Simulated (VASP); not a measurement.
# NiTe2 (Melonite) with PBEsol + U: from relaxation to properties, part 11 of 11

What structure and properties does PBEsol + U give NiTe2 (Melonite), and how near are they to the measured ones? The start is a cell from a database of measured crystal structures.

VASP 6.6.1, plane waves and PAW; the level of theory is named at each step.

Still holding for the runs below: This run has no spin polarisation, although Ni can carry a moment. The k-mesh is coarse for a metal. A U on the itinerant d states of such a compound is hard to justify; it moves the bands at the Fermi level.

So far. Step 11 (Total and projected DOS (PBEsol + U)): The finer mesh and the other smearing move the Fermi level by +0.05 eV from the 8×8×5 run, one measure of the sampling error in the zero of the bands above. Of the states within 0.3 eV of the Fermi level, the largest shares in the PAW spheres are Te p 32 % and Ni d 29 %. The rest lies in smaller channels or between the spheres. The relaxed cell has a = 3.792, c = 5.100 Å (conventional setting).

The database entry behind the starting cell differs from later determinations by our own check (c about 0.7 % long), so it need not match the best structure at ambient conditions.

### 13. Bands along the symmetry lines (PBEsol + U + SOC)

This step: PBEsol, DFT+U (Ni d 5 eV), spin-orbit coupling, no spin polarisation; plane waves and PAW (Ni, Te) (VASP 6.6.1).

The mesh alone shows little of the dispersion and can miss band extrema, so KPOINTS_OPT adds a path through the symmetry points after the self-consistent cycle. Spin-orbit coupling needs spinors and the noncollinear program, where each band holds one electron.

Contents of INCAR:

```
SYSTEM = NiTe2
PREC = Accurate
ENCUT = 400
EDIFF = 1E-06
NELM = 100
ISMEAR = 0
SIGMA = 0.05
LREAL = .FALSE.
ALGO = Normal
GGA = PS
LNONCOLLINEAR = .TRUE.
MAGMOM = 0 0 0 0 0 -0 0 0 -0
NBANDS = 34
GGA_COMPAT = .FALSE.
LASPH = .TRUE.
LSORBIT = .TRUE.
LORBMOM = .TRUE.
ISYM = -1
LDAU = .TRUE.
LDAUTYPE = 2
LDAUL = 2 -1
LDAUU = 5 0
LDAUJ = 0 0
LDAUPRINT = 1
LMAXMIX = 4
LORBIT = 11
LWAVE = .FALSE.
LCHARG = .FALSE.
KPAR = 8
```

Contents of POSCAR:

```
NiTe2
1.0
    3.7918420588      0.0000000000      0.0000000000
   -1.8959210294      3.2838315500      0.0000000000
    0.0000000000      0.0000000000      5.1002143523
Ni Te
1 2
Direct
    0.0000000000      0.0000000000      0.0000000000
    0.3333333333      0.6666666667      0.2531639661
    0.6666666667      0.3333333333      0.7468360339
```

Contents of KPOINTS:

```
Automatic mesh
0
Gamma
7 7 4
0 0 0
```

Contents of KPOINTS_OPT:

```
Line mode
16
Line-mode
Reciprocal
  0.00000000   0.00000000   0.00000000 GAMMA
  0.50000000   0.00000000   0.00000000 M

  0.50000000   0.00000000   0.00000000 M
  0.33333333   0.33333333   0.00000000 K

  0.33333333   0.33333333   0.00000000 K
  0.00000000   0.00000000   0.00000000 GAMMA

  0.00000000   0.00000000   0.00000000 GAMMA
  0.00000000   0.00000000   0.50000000 A

  0.00000000   0.00000000   0.50000000 A
  0.50000000   0.00000000   0.50000000 L

  0.50000000   0.00000000   0.50000000 L
  0.33333333   0.33333333   0.50000000 H

  0.33333333   0.33333333   0.50000000 H
  0.00000000   0.00000000   0.50000000 A

  0.50000000   0.00000000   0.50000000 L
  0.50000000   0.00000000   0.00000000 M

  0.33333333   0.33333333   0.00000000 K
  0.33333333   0.33333333   0.50000000 H
```

Potentials, in the order of the species: Ni and Te (PBE family, release 64).

Run with:

```sh
$ mpirun -np 8 vasp_ncl
```

Log:

```text
[... set-up lines as in an earlier step ...]
 entering main loop
       N       E                     dE             d eps       ncg     rms          rms(c)
DAV:   1     0.128866427035E+03    0.12887E+03   -0.74924E+03 13328   0.101E+03
DAV:   2    -0.231933948609E+00   -0.12910E+03   -0.12232E+03 14246   0.249E+02
DAV:   3    -0.112530703755E+02   -0.11021E+02   -0.10710E+02 15864   0.861E+01
DAV:   4    -0.115653882784E+02   -0.31232E+00   -0.31144E+00 15774   0.143E+01
DAV:   5    -0.115755086634E+02   -0.10120E-01   -0.10119E-01 17986   0.274E+00    0.131E+01
DAV:   6    -0.116133300688E+02   -0.37821E-01   -0.26202E+00 14966   0.358E+01    0.859E+00
DAV:   7    -0.114846055348E+02    0.12872E+00   -0.25468E+00 15950   0.423E+01    0.649E+00
DAV:   8    -0.112987786258E+02    0.18583E+00   -0.92305E-01 15432   0.216E+01    0.208E+00
DAV:   9    -0.113038659523E+02   -0.50873E-02   -0.68523E-02 16390   0.326E+00    0.764E-01
DAV:  10    -0.113034739015E+02    0.39205E-03   -0.65279E-03 16482   0.944E-01    0.331E-01
DAV:  11    -0.113036505845E+02   -0.17668E-03   -0.21872E-03 17262   0.475E-01    0.172E-01
DAV:  12    -0.113036202494E+02    0.30335E-04   -0.30596E-04 15274   0.221E-01    0.613E-02
DAV:  13    -0.113036259987E+02   -0.57493E-05   -0.32834E-05 16494   0.769E-02    0.303E-02
DAV:  14    -0.113036357088E+02   -0.97101E-05   -0.71468E-06 18704   0.517E-02    0.127E-02
DAV:  15    -0.113036368093E+02   -0.11005E-05   -0.42077E-06 13916   0.207E-02    0.738E-03
DAV:  16    -0.113036370422E+02   -0.23287E-06   -0.32041E-07  7482   0.744E-03
   1 F= -.11303637E+02 E0= -.11302855E+02  d E =-.156333E-02  mag=    -0.0000    -0.0000     0.0000
 Start KPOINTS_OPT (optional k-point list driver)
k-point batch [1-144\144]
       N       E                     dE             ncg
DAV:   1     0.330327003849E+05   -0.33796E+05     9792
DAV:   2     0.147725447098E+05   -0.18260E+05    10520
DAV:   3     0.131440185583E+05   -0.16285E+04    11466
DAV:   4     0.130969850438E+05   -0.47034E+02    11588
DAV:   5     0.130955604751E+05   -0.14246E+01    12662
DAV:   6     0.130955232675E+05   -0.37208E-01    11666
DAV:   7     0.130955213600E+05   -0.19074E-02    13298
DAV:   8     0.130955212779E+05   -0.82134E-04     9322
DAV:   9     0.130955212734E+05   -0.44655E-05     7582
DAV:  10     0.130955212729E+05   -0.51911E-06     6320
```

Elapsed: 3.6 min, on 8 MPI ranks of AMD EPYC 7R43, shared host; peak memory 6.4 GiB.

OUTCAR, selected parts (step 13):

```text
   k-points           NKPTS =    196   k-points in BZ     NKDIM =    196   number of bands    NBANDS=     34

   NELECT =      22.0000    total number of electrons

atom =   1  type =  1  l = 2

 onsite density matrix

spin component  1

  0.8800  0.0000 -0.0000  0.0704 -0.0000      0.0000  0.0037 -0.0000 -0.0000 -0.0017
  0.0000  0.8347  0.0000 -0.0000  0.0704     -0.0037  0.0000 -0.0000  0.0047  0.0000
 -0.0000  0.0000  0.9262 -0.0000  0.0000      0.0000  0.0000  0.0000 -0.0000 -0.0000
  0.0704 -0.0000 -0.0000  0.8347  0.0000      0.0000 -0.0047  0.0000  0.0000  0.0037
 -0.0000  0.0704  0.0000  0.0000  0.8800      0.0017 -0.0000  0.0000 -0.0037  0.0000

spin component  2

 -0.0000  0.0014 -0.0010  0.0000 -0.0000      0.0000  0.0000  0.0000 -0.0014  0.0000
 -0.0014 -0.0000 -0.0000 -0.0000  0.0000      0.0000  0.0000 -0.0038 -0.0000 -0.0014
  0.0010 -0.0000 -0.0000 -0.0038 -0.0000     -0.0000  0.0038  0.0000  0.0000 -0.0010
  0.0000  0.0000  0.0038 -0.0000 -0.0014      0.0014  0.0000 -0.0000  0.0000 -0.0000
  0.0000  0.0000  0.0000  0.0014 -0.0000      0.0000  0.0014  0.0010  0.0000  0.0000

spin component  3

 -0.0000 -0.0014  0.0010  0.0000  0.0000     -0.0000 -0.0000  0.0000 -0.0014 -0.0000
  0.0014 -0.0000 -0.0000  0.0000  0.0000     -0.0000 -0.0000 -0.0038 -0.0000 -0.0014
 -0.0010 -0.0000 -0.0000  0.0038  0.0000     -0.0000  0.0038 -0.0000  0.0000 -0.0010
  0.0000 -0.0000 -0.0038 -0.0000  0.0014      0.0014  0.0000 -0.0000 -0.0000 -0.0000
 -0.0000  0.0000 -0.0000 -0.0014 -0.0000     -0.0000  0.0014  0.0010  0.0000 -0.0000

spin component  4

  0.8800  0.0000  0.0000  0.0704 -0.0000     -0.0000 -0.0037 -0.0000 -0.0000  0.0017
  0.0000  0.8347 -0.0000 -0.0000  0.0704      0.0037 -0.0000 -0.0000 -0.0047 -0.0000
  0.0000 -0.0000  0.9262 -0.0000 -0.0000      0.0000  0.0000 -0.0000 -0.0000 -0.0000
  0.0704 -0.0000 -0.0000  0.8347  0.0000      0.0000  0.0047  0.0000 -0.0000 -0.0037
 -0.0000  0.0704 -0.0000  0.0000  0.8800     -0.0017  0.0000  0.0000  0.0037 -0.0000

 occupancies and eigenvectors

  o =  0.7761  v =  0.0059 -0.0059 -0.0000  0.0130 -0.0000  0.1126  0.5506  0.0000 -0.1550 -0.3999      0.0000  0.0130  0.0000  0.0060  0.0060 -0.3999  0.1550  0.0000  0.5506 -0.1126
  o =  0.7761  v = -0.4154 -0.0001 -0.0000  0.5720 -0.0000  0.0016 -0.0141 -0.0000 -0.0022 -0.0057      0.0000  0.5720 -0.0000  0.0001 -0.4154 -0.0057  0.0022  0.0000 -0.0141 -0.0016
  o =  0.7903  v = -0.0055  0.0000  0.0382  0.0075 -0.0000  0.4168 -0.0221  0.0005 -0.5698  0.0162      0.0000 -0.0075 -0.0015 -0.0000  0.0055 -0.0162 -0.5698  0.0000  0.0221  0.4168
  o =  0.7904  v =  0.4171  0.0000  0.0005 -0.5703 -0.0000  0.0055 -0.0003 -0.0382 -0.0075  0.0002      0.0000  0.5703 -0.0000 -0.0000 -0.4171 -0.0002 -0.0075  0.0000  0.0003  0.0055
  o =  0.9255  v = -0.1919  0.0000 -0.4738 -0.1149  0.0000  0.1196  0.0336 -0.7606  0.0716  0.0562      0.0000  0.1149  0.2227 -0.0000  0.1919 -0.0562  0.0716  0.0000 -0.0336  0.1196
  o =  0.9255  v = -0.1321 -0.0000  0.6884 -0.0791 -0.0000 -0.1737 -0.0489 -0.5235 -0.1040 -0.0816      0.0000  0.0791 -0.3235 -0.0000  0.1321  0.0816 -0.1040 -0.0000  0.0489 -0.1737
  o =  0.9314  v =  0.3857 -0.0000  0.0946  0.2916 -0.0000  0.1291 -0.2465 -0.2827  0.0976 -0.3260      0.0000 -0.2916  0.2390 -0.0000 -0.3857  0.3261  0.0976  0.0000  0.2465  0.1291
  o =  0.9314  v = -0.3506 -0.0000  0.1041 -0.2651 -0.0000  0.1419 -0.2711  0.2571  0.1073 -0.3586      0.0000  0.2651  0.2629  0.0000  0.3507  0.3586  0.1073  0.0000  0.2711  0.1420
  o =  0.9322  v =  0.4441 -0.0095 -0.0000  0.3189 -0.0000 -0.3404 -0.0993 -0.0000 -0.2470 -0.1197      0.0000  0.3189 -0.0000  0.0095  0.4440 -0.1198  0.2470  0.0000 -0.0993  0.3403
  o =  0.9322  v = -0.3608 -0.0117  0.0000 -0.2659 -0.0000 -0.4189 -0.0969 -0.0000 -0.3039 -0.1474      0.0000 -0.2659  0.0000  0.0117 -0.3608 -0.1474  0.3040  0.0000 -0.0969  0.4189

 E-fermi :   8.7948

 k-point     1 :       0.0000    0.0000    0.0000
  band No.  band energies     occupation
    ...
     12       5.7401      1.00000
     13       5.8619      1.00000
     14       5.8619      1.00000
     15       6.3450      1.00000
     16       6.3450      1.00000
     17       8.8714      0.01516
     18       8.8714      0.01516
     19       9.4915      0.00000
     20       9.4915      0.00000
     21       9.6599      0.00000
    ...

 k-point     2 :       0.1429    0.0000    0.0000
  band No.  band energies     occupation
    ...
     16       6.2626      1.00000
     17       7.4206      1.00000
     18       7.4206      1.00000
     19       8.1501      1.00000
     20       8.1501      1.00000
     21       9.3017      0.00000
     22       9.3017      0.00000
     23      10.5070      0.00000
     24      10.5070      0.00000
     25      11.3326      0.00000
    ...

  Total        0.0083419      0.0083294      0.3034253     -0.0000118     -0.0000006      0.0000012
  in kB        0.2104523      0.2101387      7.6549596     -0.0002988     -0.0000145      0.0000294
  external PRESSURE =       2.6918502 kB  Pullay stress =       0.0000000 kB

 POSITION                                       TOTAL-FORCE (eV/Angst)
 -----------------------------------------------------------------------------------
      0.00000      0.00000      0.00000         0.000000      0.000000      0.000000
     -0.00000      2.18922      1.29119         0.000000     -0.000000     -0.111954
      1.89592      1.09461      3.80902        -0.000000      0.000000      0.111954
 -----------------------------------------------------------------------------------
    total drift:                                0.000000     -0.000000      0.000000

  FREE ENERGIE OF THE ION-ELECTRON SYSTEM (eV)
  ---------------------------------------------------
  free  energy   TOTEN  =       -11.3036370422 eV

  energy  without entropy=      -11.3020737097  energy(sigma->0) =      -11.30285538

 orbital moment (x)

 # of ion     p       d       tot
 ----------------------------------------
  1        -0.000  -0.000  -0.000
  2         0.000  -0.000   0.000
  3         0.000  -0.000   0.000
 ----------------------------------------
            0.000  -0.000  -0.000

 orbital moment (y)

 # of ion     p       d       tot
 ----------------------------------------
  1        -0.000  -0.000  -0.000
  2         0.000   0.000   0.000
  3         0.000  -0.000   0.000
 ----------------------------------------
            0.000  -0.000  -0.000

 orbital moment (z)

 # of ion     p       d       tot
 ----------------------------------------
  1         0.000   0.000   0.000
  2        -0.000   0.000  -0.000
  3        -0.000  -0.000  -0.000
 ----------------------------------------
           -0.000   0.000   0.000

 Spin-Orbit-Coupling matrix elements
 Ion:    1  E_soc:     -0.0105343
 Ion:    2  E_soc:     -0.2202601
 Ion:    3  E_soc:     -0.2202601

 magnetization (x)
# of ion       s       p       d       tot
------------------------------------------
    1       -0.000   0.000  -0.000  -0.000
    2       -0.000   0.000   0.000   0.000
    3        0.000   0.000   0.000   0.000
--------------------------------------------------
tot         -0.000   0.000  -0.000  -0.000

 magnetization (y)
# of ion       s       p       d       tot
------------------------------------------
    1       -0.000  -0.000  -0.000  -0.000
    2       -0.000   0.000   0.000   0.000
    3       -0.000   0.000   0.000   0.000
--------------------------------------------------
tot         -0.000   0.000  -0.000  -0.000

 magnetization (z)
# of ion       s       p       d       tot
------------------------------------------
    1        0.000   0.000   0.000   0.000
    2        0.000  -0.000  -0.000  -0.000
    3        0.000  -0.000  -0.000  -0.000
--------------------------------------------------
tot          0.000  -0.000   0.000   0.000

[... 4 parts as in an earlier step ...]

[... 8 further parts left out ...]
```

This step gave:

```
SCF cycles              : 16
bands                   : 34
irreducible k-points    : 196
free energy (TOTEN)     : -11.30 eV
energy at zero smearing : -11.30 eV
Fermi energy            : 8.795 eV
pressure                : 0.2692 GPa
```

On-site spin-orbit energy by atom:

```
atom  on-site spin-orbit energy (eV)
 Ni1                          -0.011
 Te2                          -0.220
 Te3                          -0.220
```

The electronic bands at the labelled points (eV, zero at the Fermi level; # counts the bands kept in this run):

```csv
point,#13,#14,#15,#16,#17,#18,#19,#20
Γ,0.08,0.08,0.70,0.70,0.87,0.87,1.11,1.11
0.47 of the way,-2.23,-2.23,-1.39,-1.39,-0.34,-0.34,1.64,1.64
M,-2.88,-2.88,-2.84,-2.84,-2.11,-2.11,-0.14,-0.14
0.53 of the way,-2.64,-2.64,-2.44,-2.44,-1.55,-1.55,-0.34,-0.34
K,-2.02,-2.02,-1.94,-1.94,-1.73,-1.73,-0.50,-0.50
0.47 of the way,-2.52,-2.52,-2.39,-2.39,0.23,0.23,0.59,0.59
Γ,0.08,0.08,0.70,0.70,0.87,0.87,1.11,1.11
0.47 of the way,-0.30,-0.30,0.44,0.44,1.05,1.05,1.65,1.65
A,-0.73,-0.73,-0.37,-0.37,0.18,0.18,1.60,1.60
0.47 of the way,-1.26,-1.26,-0.85,-0.85,-0.31,-0.31,0.66,0.66
L,-2.63,-2.63,-1.98,-1.98,-0.13,-0.13,0.29,0.29
0.53 of the way,-2.68,-2.68,-2.48,-2.48,-1.93,-1.93,1.86,1.86
H,-2.77,-2.77,-2.56,-2.56,-2.51,-2.51,2.39,2.39
0.47 of the way,-1.88,-1.88,-1.62,-1.62,-1.24,-1.24,0.90,0.90
A,-0.73,-0.73,-0.37,-0.37,0.18,0.18,1.60,1.60
jump to L,-2.63,-2.63,-1.98,-1.98,-0.13,-0.13,0.29,0.29
0.47 of the way,-2.77,-2.77,-2.44,-2.44,-1.16,-1.16,0.95,0.95
M,-2.88,-2.88,-2.84,-2.84,-2.11,-2.11,-0.14,-0.14
jump to K,-2.02,-2.02,-1.94,-1.94,-1.73,-1.73,-0.50,-0.50
0.53 of the way,-2.88,-2.88,-2.32,-2.32,-2.30,-2.30,1.01,1.01
H,-2.77,-2.77,-2.56,-2.56,-2.51,-2.51,2.39,2.39
```

Of the projections kept (Ni, Te), the largest for each band there, as a share of the weight inside these atoms' spheres; weight between the spheres isn't counted:

```csv
point,#13,#14,#15,#16,#17,#18,#19,#20
Γ,Te 0.87,Te 0.87,Te 0.51,Te 0.51,Te 0.84,Te 0.84,Te 0.57,Te 0.57
M,Te 0.83,Te 0.83,Ni 0.98,Ni 0.98,Ni 0.79,Ni 0.79,Ni 0.67,Ni 0.67
K,Ni 0.51,Ni 0.51,Ni 0.64,Ni 0.64,Te 0.54,Te 0.54,Ni 0.74,Ni 0.74
Γ,Te 0.87,Te 0.87,Te 0.51,Te 0.51,Te 0.84,Te 0.84,Te 0.57,Te 0.57
A,Te 0.56,Te 0.56,Te 0.91,Te 0.91,Te 0.90,Te 0.90,Te 0.55,Te 0.55
L,Ni 0.92,Ni 0.92,Te 0.79,Te 0.79,Te 0.86,Te 0.86,Ni 0.53,Ni 0.53
```

Force by atom:

| atom | x (eV/Å) | y (eV/Å) | z (eV/Å) | size |
| --- | --- | --- | --- | --- |
| Ni1 | 0.000 | 0.000 | 0.000 | 0.000 |
| Te2 | 0.000 | 0.000 | -0.112 | 0.112 |
| Te3 | 0.000 | 0.000 | 0.112 | 0.112 |

There is no gap at this level.

### 14. Results

```
relaxed volume                            : 21.17 Å³/atom
relaxed conventional cell a, b, c         : 3.792, 3.792, 5.100 Å; angles 90.0, 90.0, 120.0°
space group after relaxing, within 0.02 Å : P-3m1 (No. 164)
moment of the cell                        : 0 μB
band gap                                  : none, a metal
DOS at the Fermi level                    : 1.37 states/eV/cell
highest zone-centre mode                  : 218 cm⁻¹
band gap (PBEsol + U + SOC)               : none, a metal
```

What this shows: With PBEsol + U, NiTe2 (Melonite) relaxes to 21.17 Å³/atom in space group P-3m1 (held by the symmetry of the run) and comes out as a metal. Against the listed cell the volume lies -7.1 % (a -1.8 %, c -3.7 %). At PBEsol + U the magnetic starts gave no state below the non-magnetic one; other levels were not tested for magnetism. Band structure (PBEsol + U): Of the bands kept, 5 cross the Fermi level on this path. Zone-centre phonons (PBEsol + U): The highest mode in this list at Γ, 217.7 cm⁻¹, is mostly motion of Ni (81 % of the kinetic energy). Bands along the symmetry lines (PBEsol + U + SOC): Of the bands kept, 10 cross the Fermi level on this path (spinor bands, one electron each). The k-sampling is coarse for a metal, so the Fermi level, pressures and the shape of the cell carry errors. Modes at Γ alone can't show that the crystal is stable at other wave vectors. In such a metal, moments, volume and the states at the Fermi level hinge on the chosen U. No search among competing phases was made, and a listed structure need not be the one stable at ambient conditions. All values are for a static lattice at zero temperature.

Comparison with the measured values:

```
                                    quantity                         measured  PBEsol, DFT+U, zero-moment start
                      lattice constant a (Å)                            3.855                    3.792 (-1.6 %)
Raman mode, Eg (tentative assignment) (cm⁻¹)                               76                      89 (+17.2 %)
                      lattice constant c (Å)  not in our table of this source                             5.100
```

Measured values from arxiv:1808.07610 (2018).

Verdict: The lattice constant a is off by -1.6 %. The Raman mode is off by +17.2 %. The magnetic state of these runs (no moments) need not be that of the sample, so the match is not graded. For lattice constants and Raman mode the calculation has a static lattice, without zero-point motion or thermal expansion (measured at up to 300 K).

[Lines on the potential files, build, host, timing and source positions are cut from VASP's logs without a mark.]

[Logs are printed without paths, hosts, clocks, repeated set-up lines and the standing remarks that a program may print on its own settings, such as how far it seeks lower states.]

[Hosts, paths, dates, database ids (printed as entryN), source tags and the programs' standing remarks are cut or masked in the printed files.]

[A measured line is paired with the nearest computed mode of its activity, which favours agreement.]

[In band tables of VASP the shares of atoms and orbitals are scaled to a sum of 1 inside the atoms' spheres.]
